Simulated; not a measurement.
Worked example: self-consistent single point of a (111) slab of CdF2 (cut from a parent of space group no. 225; 9 atoms in the cell) in the unnamed code.

Level of theory: PBEsol, default PAW files made with PBE (plane waves; the unnamed code).

```xyz
9
Lattice="3.7999 0.0000 0.0000 1.8999 3.2908 0.0000 0.0000 0.0000 21.7565" Properties=species:S:1:pos:R:3 pbc="T T T"
Cd     0.0000     0.0000     7.7756
Cd     1.8999     1.0969    10.8782
Cd     3.7999     2.1939    13.9808
F      3.7999     2.1939     7.0000
F      1.8999     1.0969     8.5513
F      0.0000     0.0000    10.1026
F      3.7999     2.1939    11.6539
F      1.8999     1.0969    13.2052
F      0.0000     0.0000    14.7565
```

Reference input (self-consistent single point, DFT, PBEsol, plane waves, default PAW files made with PBE): basis.ecutwfc = 420 eV; kpoints.mp_grid.grid = 7 7 1; hamiltonian.xc = pbesol; hamiltonian.pseudopotentials = {kind: paw} (the program's default PAW files); scf.occupations.method = fermi_dirac; scf.occupations.width = 0.02 eV. This run's input differs from it in these lines:

Input for the unnamed code:
```diff
@@ -16,3 +16,3 @@
 basis:
-  ecutwfc: 420.0 eV
+  ecutwfc: 250.0 eV
 kpoints:
```

The program printed (abridged):

```
SCF iter   1: F=—  HF=-29336.417614 eV  |F-HF|=—  |Δ(HF+E_count)|=         —  Δρ=6.66e-2  dr2=4.11e0  ethr=1.77e-3  ⟨swp⟩=7.8  Hψ=2187  notcnv=0  defer=3
all-band conjugate gradients solve this SCF's bands
preconditioner: auto → Resta (q_TF=auto, 2.317 Å⁻¹)
SCF iter   2: F=—  HF=-29335.005496 eV  |F-HF|=—  |Δ(HF+E_count)|=    1.41e0  Δρ=1.68e-2  dr2=3.28e-1  ethr=1.77e-3  ⟨swp⟩=2.1  Hψ=955  notcnv=0  defer=22
   [... lines left out ...]
SCF iter   6: F=—  HF=-29334.976427 eV  |F-HF|=—  |Δ(HF+E_count)|=   1.22e-4  Δρ=8.36e-5  dr2=9.99e-6  ethr=5.50e-7  ⟨swp⟩=2.0  Hψ=754  notcnv=0  defer=22
SCF iter   7: F=—  HF=-29334.976148 eV  |F-HF|=—  |Δ(HF+E_count)|=   2.79e-4  Δρ=5.02e-5  dr2=4.22e-6  ethr=9.80e-9  ⟨swp⟩=3.0  Hψ=994  notcnv=0  defer=22
SCF iter   8: F=—  HF=-29334.976147 eV  |F-HF|=—  |Δ(HF+E_count)|=   4.31e-7  Δρ=1.21e-5  dr2=1.99e-7  ethr=4.14e-9  ⟨swp⟩=2.0  Hψ=786  notcnv=0  defer=22
SCF iter   9: F=-29334.976148 eV  HF=-29334.976148 eV  |F-HF|=1.23e-8  |Δ(HF+E_count)|=   1.39e-7  Δρ=2.78e-6  dr2=1.67e-8  ethr=9.80e-11  ⟨swp⟩=12.9  Hψ=2053  notcnv=0
SCF 1 converged in 9 iterations: F = -29334.976148 eV  dr2 = 1.67e-8
Free energy (F): -29334.976148 eV
Internal energy: -29334.976148 eV  (E = F + TS)
E sigma→0 (E₀):  -29334.976148 eV
Fermi energy:    -0.532704 eV
--- Forces (eV/Å), atoms counted from 1 ---
  atom   1  Cd     0.00000000    -0.00000000     0.20741179
  atom   2  Cd     0.00000000     0.00000000     0.00000000
  atom   3  Cd     0.00000000     0.00000000    -0.20741179
  atom   4  F      0.00000000    -0.00000000     0.19268241
  atom   5  F      0.00000000     0.00000000     0.04516265
  atom   6  F     -0.00000000    -0.00000000     0.00116395
  atom   7  F      0.00000000     0.00000000    -0.00116395
  atom   8  F      0.00000000    -0.00000000    -0.04516265
  atom   9  F      0.00000000     0.00000000    -0.19268241
--- Stress (GPa, compression-positive) ---
       -4.538093      -0.000000      -0.000000
        0.000000      -4.538093       0.000000
        0.000000       0.000000      -1.695364
  P = ⅓ Tr σ = -3.5905 GPa (-35.905 kbar)
  The stress holds the Pulay correction. Without it, at fixed plane waves, as pw.x and ABINIT print it: P = -69.9623 GPa
```

The run converged in 9 iterations. Against the reference run the free energy rises by 2.45 eV/atom, the largest force goes from 0.058 to 0.207 eV/Å and the gap on the mesh goes from 3.218 to 3.306 eV.

The starting cell has typed, rounded lattice constants, without a prior relaxation at this level. The slab is cut from that crystal, and its faces are unrelaxed. Its lattice was rescaled by up to half a per cent. Spin polarisation is off, though cut faces can carry moments; a gap of a slab can lie between surface states. The cutoff lies below the one recommended for these files.
